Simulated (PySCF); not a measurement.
Gas-phase reaction: 2 Ga(CH3)3 + 2 Ga2H6 + 3 CH2NH = 3 Ga(CH3)3.NH3 + 3 GaH

Method: PySCF energies plus ideal-gas RRHO corrections (1 bar). † marks an energy on the PBE0/def2-TZVP geometry and frequencies. MP2 freezes the core. All species are closed-shell singlets. Ga: all electrons, no relativistic terms. Adducts (Ga(CH3)3.NH3) have no counterpoise correction, and HF, PBE, BLYP, B3LYP and PBE0 lack dispersion. Ga2H6, CH2NH, GaH: computed as isolated molecules; such fragments, hydroxides, amides, oligomers or adducts are transient or little studied in the gas. MP2 isn't extrapolated to the basis-set limit.

BLYP/def2-TZVP† gives ΔH°(298 K) = -271 kJ.

Q: What do HF/def2-TZVP†, MP2/def2-TZVPP†, ωB97X-V/def2-TZVP† give?

A: HF/def2-TZVP†: -284 kJ; MP2/def2-TZVPP†: -306 kJ; ωB97X-V/def2-TZVP†: -281 kJ. For scale, ΔH°(298 K) is -271 kJ at this level, -322 kJ at ωB97M-V/def2-TZVP†, and runs from -352 to -252 kJ over the 17 levels computed.
